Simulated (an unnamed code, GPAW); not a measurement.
An unnamed-code input for a self-consistent single point of KPH2SO3 (P1, 8 atoms in the cell) (DFT, PBEsol, plane waves, PAW files made with PBE):

Input for the unnamed code:
```yaml
# KPH2SO3
crystal:
  lattice:
    - [3.22613100, -3.12357400, 0.00000000]
    - [3.22613100, 3.12357400, 0.00000000]
    - [-1.85338300, 0.00000000, 5.59778700]
  atoms:
    - { symbol: K, position_ang: [4.30657772, 0.01346573, 3.39877475] }
    - { symbol: H, position_ang: [2.99652841, 1.90380586, 1.02821271] }
    - { symbol: H, position_ang: [3.03690189, -1.89140527, 1.07269833] }
    - { symbol: P, position_ang: [2.06864232, 0.00444172, 0.59688643] }
    - { symbol: S, position_ang: [0.97625553, 0.01682669, 4.48826083] }
    - { symbol: O, position_ang: [0.43411902, -0.02213989, 0.57409784] }
    - { symbol: O, position_ang: [2.45105439, 1.15324851, 1.55401284] }
    - { symbol: O, position_ang: [2.46726496, -1.17824960, 1.51656925] }
basis:
  ecutwfc: 420.0
kpoints:
  mp_grid:
    grid: [4, 4, 3]
hamiltonian:
  xc: pbesol
  pseudopotentials:
    paw: { folder: ./paw }
    kind: paw
scf:
  occupations:
    method: fermi_dirac
    width: 0.02
output:
  forces: true
  eigenvalues: true
  stress: true
```

Write the same calculation as an input for GPAW.

One input that does it (others would too):

```python
from ase import Atoms
from ase.units import GPa
from gpaw import GPAW, PW, FermiDirac

atoms = Atoms(['K', 'H', 'H', 'P', 'S', 'O', 'O', 'O'],
              cell=[[3.226131, -3.123574, 0.000000],
                    [3.226131, 3.123574, 0.000000],
                    [-1.853383, 0.000000, 5.597787]],
              scaled_positions=[[0.839702, 0.844013, 0.607164],
                                [0.212429, 0.821925, 0.183682],
                                [0.828480, 0.222954, 0.191629],
                                [0.350525, 0.351947, 0.106629],
                                [0.378922, 0.384309, 0.801792],
                                [0.100285, 0.093197, 0.102558],
                                [0.275014, 0.644222, 0.277612],
                                [0.648815, 0.271603, 0.270923]],
              pbc=True)

calc = GPAW(mode=PW(950),
            xc='PBEsol',
            kpts={'size': (4, 4, 3), 'gamma': True},
            occupations=FermiDirac(0.02),
            nbands=-8,
            convergence={'bands': -6},
            symmetry={'symmorphic': False, 'tolerance': 0.0005},
            maxiter=100)

atoms.calc = calc

energy = atoms.get_potential_energy()
print('Energy (eV):', round(energy, 6))
forces = atoms.get_forces()
print('Forces (eV/Ang):')
print(forces.round(5))
stress = atoms.get_stress()
print('Stress (GPa, Voigt):', (stress / GPa).round(4))
```

Basis settings and potentials, where a program has them, do not carry over. This input uses DFT PBEsol, plane waves, GPAW PAW datasets PBEsol (made by gpaw-setup).

The starting cell comes from a database of computed structures (which also holds hypothetical and non-ambient phases and stackings), without a prior relaxation at this level. Its atoms were displaced at random from the sites of space group no. 8. For this run, on top of that: lattice scaled by 0.98.
